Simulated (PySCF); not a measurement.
GeH8N2Si, SMILES N[SiH2][NH][GeH3]. Coordinates come from a PBE-D3(BJ)/def2-SVP optimisation. This is a generated structure with no PubChem entry under its InChIKey; it may be hypothetical. Other conformers were not sampled.

Task: Give the equilibrium geometry at PBE-D3(BJ)/def2-SVP (PySCF confirms it by a frequency run) as a Z-matrix. (An estimate is asked for; the answer gives what the named calculation found.)

Result: This is not unique; one that fits is 
```
N
H 1 1.0256
Si 1 1.7441 2 115.98
N 3 1.7398 1 108.87 2 -50.21
H 4 1.0223 3 119.07 1 151.18
H 4 1.0227 5 111.11 3 -146.87
H 3 1.5101 4 103.11 5 27.61
H 3 1.5113 7 108.14 4 125.68
Ge 1 1.8526 2 114.74 3 172.22
H 9 1.5478 1 106.97 2 164.91
H 9 1.5543 10 110.87 1 117.98
H 9 1.5579 10 109.66 11 119.78
```
Charge 0, spin multiplicity 1.
